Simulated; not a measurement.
The program is run on CrTe₄Rh₂ (C2/m, 7 atoms in the cell), and the run fails. The aim is a self-consistent single point with DFT, LDA (PW92), plane waves, default PAW files made with PBE.

Cell that was meant: a = 7.0203 Å, b = 7.0203 Å, c = 7.2032 Å, α = 120.28°, β = 120.28°, γ = 34.64°.

Part of the input:

Input for the program:
```yaml
  spin_polarized: true
scf:
  occupations: { method: gaussian, width: 0.1 }
  max_iter: 2
output:
  forces: true
  eigenvalues: true
```

Output, abridged:

```
SCF iter   1: F=—  HF=-43191.809615 eV  |F-HF|=—  |Δ(HF+E_count)|=         —  Δρ=3.85e-2 (↑3.85e-2 ↓3.83e-2)  dr2=8.76e0  dr2_m=6.11e-1  M=3.804 μB ∫|m|=3.958 μB  β_m=0.30  ethr=3.10e-3  ⟨swp⟩=6.8  Hψ=23958  notcnv=0
Mixer restart at iter 1: flushing history
all-band conjugate gradients solve this SCF's bands
preconditioner: auto → Kerker (q_TF=auto, 2.542 Å⁻¹)
spin=Collinear: Kerker preconditioning applied to the charge; magnetization (m = ρ↑ − ρ↓) channel mixes plain (no charge-response kernel on spin).
SCF iter   2: F=—  HF=-43190.798321 eV  |F-HF|=—  |Δ(HF+E_count)|=    1.01e0  Δρ=1.99e-2 (↑1.80e-2 ↓1.99e-2)  dr2=2.20e0  dr2_m=1.66e-1  M=3.583 μB ∫|m|=3.816 μB  β_m=0.38  ethr=3.10e-3  ⟨swp⟩=7.4  Hψ=15699  notcnv=0
Error: did not converge after 2 iterations: dr2 = 2.20e0 (threshold 1.00e-7), under the density mixer `msr1`, which `scf.mixing.algorithm: auto` chose by the deck's other keys (type `scf.mixing.algorithm: msr1` to keep it); raise `scf.max_iter`, which need not help a stalled SCF, or adjust the mixing (`scf.mixing`) or, under a smearing, its width (`scf.occupations.width`, in either direction: another width is another result); this SCF holds its density and magnetisation to the symmetry operations that it keeps, and cannot end on a state that breaks one of them: if the state sought breaks one, re-run with `crystal.symmetry.detect: false`, without `crystal.symmetry.time_reversal: [...]
```

Problem. What is wrong, and how is it fixed?

Solution. The fault is an iteration limit that is too low. The loop is cut before its threshold is met, so whatever is printed at the end is not self-consistent. To fix it, raise the limit, or leave it to the default. The run ended unconverged after 2 iterations.

An input that runs soundly differs in these lines (not the only fix; some lines may just follow from the change or write a value another way):
```diff
-  max_iter: 2
```

With that input, the run converged in 15 iterations: free energy E − TS (on the zero of these files) -43190.1897 eV; Fermi level (on the code's own zero) 11.71 eV; pressure -10.65 GPa; largest force (vector length) 0.768 eV/Å; size of the cell's spin moment 3.75 μB (DFT, LDA (PW92), plane waves, default PAW files made with PBE).

On the sound input: the starting cell comes from a database of computed structures (which also holds hypothetical and non-ambient phases and stackings), without a prior relaxation at this level. Its lattice was rescaled by a random factor within 2.5 % of one. With one magnetic atom in the cell only a parallel order is possible. With a pressure of about -11 GPa the cell is away from its equilibrium volume at this level. The program's pressure includes its estimate of the finite-basis (Pulay) stress. Without a gap this mesh is coarse (it stands for a supercell whose shortest vector is 17 Å).
